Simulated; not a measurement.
Reaction: C4H5N (cyclopropanecarbonitrile, SMILES N#CC1CC1) → C4H5N (1H-pyrrole, SMILES c1cc[nH]c1)
Each species at its own B3LYP-D3(BJ)/def2-TZVP minimum.

Total energies in hartree. UHF or UKS for unpaired electrons; spin-orbit terms are left out. Cores are frozen in correlated methods. No relativity.

```csv
species,HF/cc-pVTZ,CCSD(T)/cc-pVTZ,HF/cc-pVQZ,CCSD(T)/cc-pVQZ,CCSD(T)/cc-pVDZ,CCSDT(Q)/cc-pVDZ
1: C4H5N (SMILES N#CC1CC1),-208.86453,-209.76482,-208.87804,-209.82469,-209.55895,-209.56189
2: C4H5N (SMILES c1cc[nH]c1),-208.88404,-209.79282,-208.89819,-209.85497,-209.58365,-209.58635
```

Q: Work out the isomerisation energy (electronic) in kJ/mol: take Hartree-Fock from cc-pVQZ, extrapolate the CCSD(T) correlation energy as X^-3 (X = 3, 4), and add CCSDT(Q) - CCSD(T) in cc-pVDZ. 1 hartree = 2625.5 kJ/mol.

A: 
Species 1: correlation (64·(-0.94665) - 27·(-0.90029))/37 = -0.98048; step -0.00294; E1 = -208.87804 + (-0.98048) + (-0.00294) = -209.86146
Species 2: correlation (64·(-0.95678) - 27·(-0.90878))/37 = -0.99181; step -0.00270; E2 = -208.89819 + (-0.99181) + (-0.00270) = -209.89270
-1·E1 +1·E2 = -0.03124 hartree = -82.0 kJ/mol.
